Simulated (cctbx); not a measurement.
## NdTeAs with cctbx, script by script

Library: cctbx 2025.11. The data are simulated by the first script.

## 1. Simulate the data

run.py:

```python
from cctbx import adptbx, crystal, miller, sgtbx, xray
from cctbx.array_family import flex
from iotbx.shelx import hklf
from scitbx import matrix
import scitbx.random

cs = crystal.symmetry(unit_cell=(4.017, 18.213, 5.7784, 90, 133.5391, 90), space_group_symbol='Hall: -P 2ybc')  # P2_1/c
atoms = [  # label, site, U (iso, or U11 U22 U33 U12 U13 U23 in A^2), occupancy
    ("Nd1", (0.008, 0.8593, 0.7527), (0.0230, 0.0188, 0.0195, 0.0012, 0.0151, 0.0010), 1),
    ("Te1", (0.9828, 0.6843, 0.7527), (0.0181, 0.0201, 0.0148, 0.0019, 0.0109, 0.0029), 1),
    ("As1", (0.4816, 0.4952, 0.2196), (0.0194, 0.0225, 0.0155, 0.0016, 0.0110, 0.0001), 1),
]
xs = xray.structure(crystal_symmetry=cs)
for label, site, u, occ in atoms:
    u = adptbx.u_cif_as_u_star(cs.unit_cell(), u) if isinstance(u, tuple) else u
    xs.add_scatterer(xray.scatterer(label, site=site, u=u, occupancy=occ))
xs.set_inelastic_form_factors(0.56087, "sasaki")
xs.show_summary()
p1 = xs.expand_to_p1()
ms = miller.build_set(p1, anomalous_flag=True, d_min=0.75)
flex.set_random_seed(181305)
scitbx.random.set_random_seed(181305)
ms = ms.select(flex.random_double(ms.size()) < 0.8)
i = ms.structure_factors_from_scatterers(p1, algorithm="direct").f_calc().as_intensity_array().data()
i = i * 5000 / flex.max(i)
sig = flex.sqrt(i + flex.pow2(0.02 * i) + 15 ** 2)
noise = scitbx.random.variate(scitbx.random.normal_distribution())(i.size())
data = ms.array(data=i + sig * noise, sigmas=sig).set_observation_type_xray_intensity()
with open("data.hkl", "w") as f:
    data.export_as_shelx_hklf(f)
print("reflections written:", data.size(), " <I/sigma> = %.1f" % flex.mean(data.data() / data.sigmas()))
for h, a, b in list(data.sort("data"))[:12]:
    print("%4d%4d%4d %9.1f %7.1f" % (h + (a, b)))
```

```console
$ python run.py
```

```text
Number of scatterers: 3
At special positions: 0
Unit cell: (4.017, 18.213, 5.7784, 90, 133.539, 90)
Space group: P 1 21/c 1 (No. 14)
reflections written: 2448  <I/sigma> = 4.6
   0   0   2    5268.9   123.4
  -2   0   2    4790.1   115.9
   0   6   0    3865.8    97.5
   0  -6   0    3598.3    97.5
  -2   0   0    3095.9    81.7
   2   0   0    2941.2    81.7
   2   0  -4    2843.4    80.3
  -1  -4   2    2475.9    69.4
   1  -4  -2    2473.9    69.4
  -1  -4   0    2467.6    69.8
   1   4  -2    2442.8    69.4
  -1   4   0    2406.5    69.8
```

It took 0.25 s on 1 thread of Arm Neoverse V2, on a shared host, peak memory 0.07 GiB.

## 2. Symmetry

run.py:

```python
from cctbx import crystal, sgtbx, statistics
from cctbx.array_family import flex
from iotbx.shelx import hklf

p1 = crystal.symmetry(unit_cell=(4.017, 18.213, 5.7784, 90, 133.5391, 90), space_group_symbol="P 1")
raw = hklf.reader(file_name="data.hkl").as_miller_arrays(crystal_symmetry=p1, anomalous=True)[0]
print(raw.size(), "reflections to d = %.3f A" % raw.d_min())
isig = raw.data() / raw.sigmas()
print("centring   violations  <I/sigma> of those")
best = "P"
for c in "ABCIRF":
    a = raw.customized_copy(space_group_info=sgtbx.space_group_info("Hall: %s 1" % c)).sys_absent_flags().data()
    m = flex.mean(isig.select(a))
    print("%5s %10d of %5d %8.1f" % (c, (isig.select(a) > 4).count(True), a.count(True), m))
    if (isig.select(a) > 4).count(True) < 0.01 * a.count(True):
        best = c
raw = raw.select(~raw.customized_copy(space_group_info=sgtbx.space_group_info("Hall: %s 1" % best)).sys_absent_flags().data())
isig = raw.data() / raw.sigmas()
rows = []
for s in sgtbx.space_group_symbol_iterator():
    g = sgtbx.space_group(s)
    if g.conventional_centring_type_symbol() != best or not g.is_compatible_unit_cell(p1.unit_cell(), 1e-3, 0.02):
        continue
    rows.append((s, g))
print("Laue class    unique    Rint  (classes that these axes allow; Friedel mates merged)")
rint = {}
for s, g in rows:
    laue = g.build_derived_patterson_group()
    key = laue.type().hall_symbol()
    if key not in rint:
        m = raw.customized_copy(space_group_info=laue.info(), anomalous_flag=False).merge_equivalents()
        rint[key] = m.r_int()
        print("%-14s %6d %7.3f" % (laue.type().lookup_symbol(), m.array().size(), m.r_int()))
floor = min(rint.values())
good = [(s, g) for s, g in rows if rint[g.build_derived_patterson_group().type().hall_symbol()] < 2 * floor + 0.03]
top = max(g.build_derived_patterson_group().order_z() for s, g in good)
print("space group    extra absences  I>4sigma  <I/sigma>")
for s, g in good:
    laue = g.build_derived_patterson_group()
    if laue.order_z() != top:
        continue
    a = raw.customized_copy(space_group_info=g.info()).sys_absent_flags().data()
    a &= ~raw.customized_copy(space_group_info=laue.info()).sys_absent_flags().data()
    bad = (isig.select(a) > 4).count(True)
    if bad <= 0.03 * a.count(True):
        print("%-16s %8d %10d %9s  %s" % (s.universal_hermann_mauguin(), a.count(True), bad, "%.1f" % flex.mean(isig.select(a)) if a.count(True) else "-", "centric" if g.is_centric() else "acentric"))
laue = max(good, key=lambda t: t[1].build_derived_patterson_group().order_z())[1].build_derived_patterson_group()
f = raw.customized_copy(space_group_info=laue.info(), anomalous_flag=False).merge_equivalents().array().eliminate_sys_absent().f_sq_as_f()
f.set_observation_type_xray_amplitude()
bins = max(3, min(8, f.size() // 12))
f.setup_binner(n_bins=bins)
w = statistics.wilson_plot(f, {e: n / laue.order_z() for e, n in {'Nd': 4.0, 'Te': 4.0, 'As': 4.0}.items()}, e_statistics=True)
print("Wilson B = %.2f A^2   <|E^2-1|> = %.3f (0.968 centric, 0.736 acentric)   E^2>4: %.1f %%" % (w.wilson_b, w.mean_e_sq_minus_1, w.percent_e_sq_gt_2))
print("shell (A)         n   <I/sigma>")
m = raw.customized_copy(space_group_info=laue.info(), anomalous_flag=False).merge_equivalents().array().eliminate_sys_absent()
for b in m.setup_binner(n_bins=bins).range_used():
    sel = m.binner().selection(b)
    print("%5.2f - %4.2f %6d %8.1f" % (min(m.binner().bin_d_range(b)[0] if m.binner().bin_d_range(b)[0] > 0 else 99, 99), m.binner().bin_d_range(b)[1], sel.count(True), flex.mean((m.data() / m.sigmas()).select(sel))))
```

```console
$ python run.py
```

```text
2448 reflections to d = 0.750 A
centring   violations  <I/sigma> of those
    A        334 of  1223      4.2
    B        394 of  1231      4.7
    C        426 of  1242      5.1
    I        387 of  1207      4.8
    R        507 of  1633      4.7
    F        577 of  1848      4.7
Laue class    unique    Rint  (classes that these axes allow; Friedel mates merged)
P -1             1471   0.074
P 1 2/m 1         799   0.085
space group    extra absences  I>4sigma  <I/sigma>
P 1 2 1                 0          0         -  acentric
P 1 21 1               20          0      -0.1  acentric
P 1 m 1                 0          0         -  acentric
P 1 c 1                40          0       0.2  acentric
P 1 2/m 1               0          0         -  centric
P 1 21/m 1             20          0      -0.1  centric
P 1 2/c 1              40          0       0.2  centric
P 1 21/c 1             60          0       0.1  centric
Wilson B = 1.71 A^2   <|E^2-1|> = 1.123 (0.968 centric, 0.736 acentric)   E^2>4: 6.8 %
shell (A)         n   <I/sigma>
18.22 - 1.50    105     12.9
 1.50 - 1.19    101     11.1
 1.19 - 1.04     96      8.1
 1.04 - 0.94    105      8.1
 0.94 - 0.88    103      6.5
 0.88 - 0.83     74      3.8
 0.83 - 0.78    114      5.0
 0.78 - 0.75    101      3.3
```

Time: 0.27 s.

## 3. Charge flipping

run.py:

```python
import itertools
from cctbx import crystal, maptbx
from cctbx.array_family import flex
from iotbx.shelx import hklf
from smtbx.ab_initio import charge_flipping as cf

cs = crystal.symmetry(unit_cell=(4.017, 18.213, 5.7784, 90, 133.5391, 90), space_group_symbol='Hall: -P 2ybc')  # P2_1/c
raw = hklf.reader(file_name="data.hkl").as_miller_arrays(crystal_symmetry=cs, anomalous=True)[0]
merged = raw.eliminate_sys_absent().merge_equivalents()
fo2 = merged.array().set_observation_type_xray_intensity()
f = fo2.average_bijvoet_mates().f_sq_as_f().resolution_filter(d_min=0.8)
p1 = f.expand_to_p1()
p1.setup_binner_counting_sorted(reflections_per_bin=max(40, p1.size() // 12))
work = p1.array(data=p1.data() / p1.amplitude_quasi_normalisations().data())
flex.set_random_seed(54595)
it = cf.weak_reflection_improved_iterator(delta=None, weak_reflection_fraction=0.1)
it.start(work, phases=flex.random_double(p1.size()) * 6.2832, f_000=0)
it.delta = 0.9 * it.rho_map.sigma()
print("cycle      R  skewness")
for n, st in enumerate(itertools.islice(it, 100)):
    if n % 8 == 0:
        print("%5d %6.3f %8.2f" % (n, st.r1_factor(), st.rho_map.skewness()))
rho = p1.phase_transfer(it.f_calc).fft_map().apply_volume_scaling()
polish = cf.low_density_elimination_iterator(constant_rho_c=rho.sigma())
polish.start(f_obs=p1, phases=it.f_calc, f_000=0)
for _ in range(8):
    next(polish)
print("origin shift          correlation  skewness")
maps = []
for fc, shift, cc in itertools.islice(cf.f_calc_symmetrisations(f, polish.f_calc, 0), 4):
    m = f.phase_transfer(fc).fft_map(symmetry_flags=maptbx.use_space_group_symmetry, resolution_factor=0.25).apply_sigma_scaling()
    maps.append((m.skewness(), cc, m))
    print("%6.3f %6.3f %6.3f %10.3f %9.2f" % (tuple(shift) + (cc, m.skewness())))
skew, cc, m = max((t for t in maps if t[1] > maps[0][1] - 0.04), key=lambda t: t[0])
print("taken: symmetry correlation %.3f, skewness %.2f" % (cc, skew))
peaks = m.peak_search(parameters=maptbx.peak_search_parameters(min_distance_sym_equiv=0.9, max_clusters=8)).all()
sps = cs.special_position_settings(min_distance_sym_equiv=0.5)
print("peak      x       y       z  mult  height/sigma")
for k, (x, h) in enumerate(zip(peaks.sites(), peaks.heights())):
    ss = sps.site_symmetry(x)
    print("Q%-3d %7.4f %7.4f %7.4f %4d %8.1f" % ((k + 1,) + tuple(t % 1 for t in ss.exact_site()) + (ss.multiplicity(), h)))
```

```console
$ python run.py
```

```text
cycle      R  skewness
    0  0.644     0.37
    8  0.450     1.49
   16  0.453     1.72
   24  0.455     1.81
   32  0.482     2.04
   40  0.481     2.11
   48  0.472     2.22
   56  0.464     2.34
   64  0.480     2.51
   72  0.485     2.85
   80  0.507     4.03
   88  0.521     4.32
   96  0.511     4.40
origin shift          correlation  skewness
 0.169  0.235  0.315      0.826      1.58
 0.169  0.485  0.315      0.825      1.61
 0.379  0.221  0.249      0.823      1.02
 0.379  0.471  0.248      0.823      1.01
taken: symmetry correlation 0.825, skewness 1.61
peak      x       y       z  mult  height/sigma
Q1    0.1448  0.7278  0.5336    4      8.3
Q2    0.1531  0.2281  0.5391    4      7.2
Q3    0.1353  0.0538  0.5417    4      4.6
Q4    0.3379  0.0958  0.4692    4      4.1
Q5    0.1485  0.5533  0.5588    4      4.0
Q6    0.3202  0.5937  0.9597    4      3.3
Q7    0.2144  0.6492  0.3145    4      2.7
Q8    0.1702  0.1121  0.0895    4      2.7
```

Time: 0.33 s.

## 4. Refinement (model from the peaks)

run.py:

```python
import math
from cctbx import adptbx, crystal, maptbx, sgtbx, xray
from cctbx.array_family import flex
from cctbx.xray import observations
from iotbx.shelx import hklf
from scitbx.lstbx import normal_eqns_solving
from smtbx import absolute_structure, utils
from smtbx.refinement import constraints, least_squares

cs = crystal.symmetry(unit_cell=(4.017, 18.213, 5.7784, 90, 133.5391, 90), space_group_symbol='Hall: -P 2ybc')  # P2_1/c
atoms = [  # label, site, U (iso, or U11 U22 U33 U12 U13 U23 in A^2), occupancy
    ("As1", (0.1448, 0.7278, 0.5336), 0.0200, 1),
    ("Nd1", (0.1531, 0.2281, 0.5391), 0.0200, 1),
    ("Te1", (0.1353, 0.0538, 0.5417), 0.0200, 1),
]
xs = xray.structure(crystal_symmetry=cs)
for label, site, u, occ in atoms:
    u = adptbx.u_cif_as_u_star(cs.unit_cell(), u) if isinstance(u, tuple) else u
    xs.add_scatterer(xray.scatterer(label, site=site, u=u, occupancy=occ))
xs.set_inelastic_form_factors(0.56087, "sasaki")
raw = hklf.reader(file_name="data.hkl").as_miller_arrays(crystal_symmetry=cs, anomalous=True)[0]
merged = raw.eliminate_sys_absent().merge_equivalents()
fo2 = merged.array().set_observation_type_xray_intensity()
print("Rint %.3f, %d unique reflections to %.2f A" % (merged.r_int(), fo2.size(), fo2.d_min()))
for sc in xs.scatterers():
    sc.flags.set_grad_site(True)
    sc.flags.set_grad_u_aniso(sc.flags.use_u_aniso())
    sc.flags.set_grad_u_iso(sc.flags.use_u_iso())
obs = fo2.as_xray_observations()
extra = {}
rep = constraints.reparametrisation(xs, [], utils.connectivity_table(xs), **extra)
ls = least_squares.crystallographic_ls(obs, rep, weighting_scheme=least_squares.mainstream_shelx_weighting(a=0, b=0))
print("cycle     R1     wR2    GooF  max shift (A)")
for cycle in range(6):
    ls.build_up()
    r1, wr2, goof = ls.r1_factor(cutoff_factor=2)[0], ls.wR2(), ls.goof()
    old = xs.sites_cart()
    normal_eqns_solving.levenberg_marquardt_iterations(ls, n_max_iterations=3, tau=0.0001, step_threshold=1e-7)
    big = flex.max((xs.sites_cart() - old).norms())
    print("%4d %7.4f %7.4f %7.3f %9.5f" % (cycle + 1, r1, wr2, goof, big))
    ls.build_up(objective_only=True)
    if abs(ls.wR2() - wr2) < 5e-5 and big < 5e-4:
        break
ls.build_up()
print("final R1 %.4f wR2 %.4f GooF %.3f  parameters %d  data/parameter %.1f" % (ls.r1_factor(cutoff_factor=2)[0], ls.wR2(), ls.goof(), ls.n_parameters, fo2.size() / ls.n_parameters))
cov = ls.covariance_matrix_and_annotations()
su = dict(zip(cov.annotations, (math.sqrt(max(v, 0)) for v in cov.matrix.matrix_packed_u_diagonal())))
a2 = cs.unit_cell().reciprocal_parameters()[0] ** -2
print("atom        x        y        z      Ueq    occ   su(xyz)  su(Uiso or U11)")
for sc in xs.scatterers():
    s = max(su.get(sc.label + k, 0) for k in (".x", ".y", ".z"))
    npd = "" if sc.is_positive_definite_u(cs.unit_cell()) else "  NPD"
    print("%-5s %8.5f %8.5f %8.5f %8.4f %6.3f %8.5f %7.4f%s" % ((sc.label,) + sc.site + (sc.u_iso_or_equiv(cs.unit_cell()), sc.occupancy, s, su.get(sc.label + ".uiso", su.get(sc.label + ".u11", 0) * a2), npd)))
fo = fo2.f_sq_as_f()
fc = fo.structure_factors_from_scatterers(xs, algorithm="direct").f_calc()
diff = fo.f_obs_minus_f_calc(1 / math.sqrt(ls.scale_factor()), fc).average_bijvoet_mates()
m = diff.fft_map(symmetry_flags=maptbx.use_space_group_symmetry, resolution_factor=0.25).apply_volume_scaling()
print("difference map: max %.2f min %.2f rms %.2f" % (m.statistics().max(), m.statistics().min(), m.statistics().sigma()))
peaks = m.peak_search(parameters=maptbx.peak_search_parameters(min_distance_sym_equiv=0.6, max_clusters=5)).all()
near = xs.closest_distances(peaks.sites(), distance_cutoff=4)
sps = cs.special_position_settings(min_distance_sym_equiv=0.5)
for k, (x, h) in enumerate(zip(peaks.sites(), peaks.heights())):
    ss = sps.site_symmetry(x)
    print("Q%-3d %7.4f %7.4f %7.4f %4d %7.2f  %.2f A from %s" % ((k + 1,) + tuple(t % 1 for t in ss.exact_site()) + (ss.multiplicity(), h, near.smallest_distances[k], xs.scatterers()[near.i_seqs[k]].label)))
```

```console
$ python run.py
```

```text
Rint 0.083, 763 unique reflections to 0.75 A
cycle     R1     wR2    GooF  max shift (A)
   1  0.5745  0.8550  12.219   0.06290
   2  0.5249  0.8179  11.689   0.04987
   3  0.5306  0.8174  11.681   0.03299
   4  0.5343  0.8166  11.670   0.02496
   5  0.5354  0.8158  11.658   0.02348
   6  0.5363  0.8149  11.645   0.02526
final R1 0.5375 wR2 0.8138 GooF 11.630  parameters 12  data/parameter 63.6
atom        x        y        z      Ueq    occ   su(xyz)  su(Uiso or U11)
As1    0.15483  0.72720  0.52697   0.0001  1.000  0.01254  0.0050
Nd1    0.15901  0.22670  0.52646   0.0105  1.000  0.00847  0.0046
Te1    0.11984  0.05097  0.50432   0.0127  1.000  0.01009  0.0049
difference map: max 102.19 min -93.42 rms 14.04
Q1    0.1684  0.7280  0.5282    4  103.10  0.05 A from As1
Q2    0.1384  0.5555  0.5020    4   76.47  2.30 A from Te1
Q3    0.3223  0.5934  0.4595    4   75.97  2.09 A from Te1
Q4    0.3062  0.0950  0.4387    4   72.09  1.32 A from Te1
Q5    0.3188  0.0790  0.9664    4   68.86  2.26 A from Te1
```

Time: 0.56 s.

Figures of merit this high mean that the model is still wrong or incomplete.

## 5. Charge flipping

run.py, as its changes from the last script of this kind:

```diff
@@ -13,3 +13,2 @@
-p1.setup_binner_counting_sorted(reflections_per_bin=max(40, p1.size() // 12))
-work = p1.array(data=p1.data() / p1.amplitude_quasi_normalisations().data())
-flex.set_random_seed(54595)
+work = p1
+flex.set_random_seed(54596)
@@ -20,2 +19,2 @@
-for n, st in enumerate(itertools.islice(it, 100)):
-    if n % 8 == 0:
+for n, st in enumerate(itertools.islice(it, 200)):
+    if n % 16 == 0:
```

```console
$ python run.py
```

```text
cycle      R  skewness
    0  0.616     0.67
   16  0.271     5.83
   32  0.245     5.40
   48  0.226     5.24
   64  0.233     5.22
   80  0.232     5.20
   96  0.233     5.23
  112  0.231     5.27
  128  0.230     5.19
  144  0.223     5.15
  160  0.223     5.17
  176  0.236     5.30
  192  0.226     5.20
origin shift          correlation  skewness
 0.417  0.222  0.268      0.872      2.43
 0.416  0.472  0.268      0.872      2.39
 0.417  0.461  0.017      0.859      1.48
 0.417  0.211  0.017      0.859      1.51
taken: symmetry correlation 0.872, skewness 2.43
peak      x       y       z  mult  height/sigma
Q1    0.9979  0.0199  0.2422    4     10.1
Q2    0.5007  0.1613  0.7585    4      7.5
Q3    0.4930  0.1715  0.2423    4      7.2
Q4    0.4751  0.6210  0.2347    4      5.4
Q5    0.0895  0.6055  0.0330    4      3.0
Q6    0.1204  0.7203  0.5435    4      2.6
Q7    0.1185  0.1059  0.0412    4      2.3
Q8    0.1071  0.1889  0.1367    4      2.3
```

Time: 0.35 s.

## 6. Refinement (model from the peaks)

run.py, as its changes from the last script of this kind:

```diff
@@ -12,3 +12,3 @@
-    ("As1", (0.1448, 0.7278, 0.5336), 0.0200, 1),
-    ("Nd1", (0.1531, 0.2281, 0.5391), 0.0200, 1),
-    ("Te1", (0.1353, 0.0538, 0.5417), 0.0200, 1),
+    ("Te1", (0.9979, 0.0199, 0.2422), 0.0200, 1),
+    ("Nd1", (0.5007, 0.1613, 0.7585), 0.0200, 1),
+    ("As1", (0.493, 0.1715, 0.2423), 0.0200, 1),
```

```console
$ python run.py
```

```text
Rint 0.083, 763 unique reflections to 0.75 A
cycle     R1     wR2    GooF  max shift (A)
   1  0.4778  0.7434  10.624   0.19293
   2  0.3454  0.5837   8.342   0.05468
   3  0.3309  0.5616   8.025   0.10617
   4  0.2644  0.4283   6.120   0.24503
   5  0.1310  0.2709   3.872   0.00671
   6  0.1296  0.2711   3.874   0.00144
final R1 0.1300 wR2 0.2707 GooF 3.869  parameters 12  data/parameter 63.6
atom        x        y        z      Ueq    occ   su(xyz)  su(Uiso or U11)
Te1    0.98524  0.00533  0.22283   0.0492  1.000  0.00356  0.0016
Nd1    0.49031  0.14078  0.74630   0.0218  1.000  0.00268  0.0008
As1    0.51777  0.18451  0.24725   0.0001  1.000  0.00270  0.0008
difference map: max 15.16 min -9.88 rms 2.13
Q1    0.5000  0.1700  0.2500    4   15.16  0.28 A from As1
Q2    0.3376  0.5441  0.7112    4    5.86  1.72 A from Te1
Q3    0.1870  0.0423  0.7754    4    5.37  1.11 A from Te1
Q4    0.0018  0.0629  0.2764    4    5.15  1.08 A from Te1
Q5    0.4477  0.7427  0.4722    4    4.77  1.73 A from As1
```

Run time: 0.58 s on 1 thread of Arm Neoverse V2, on a shared host, peak memory 0.09 GiB.

Figures of merit this high mean that the model is still wrong or incomplete.

[Logs are printed without paths, hosts, clocks, repeated set-up lines and the standing remarks that a program may print on its own settings, such as how far it seeks lower states.]
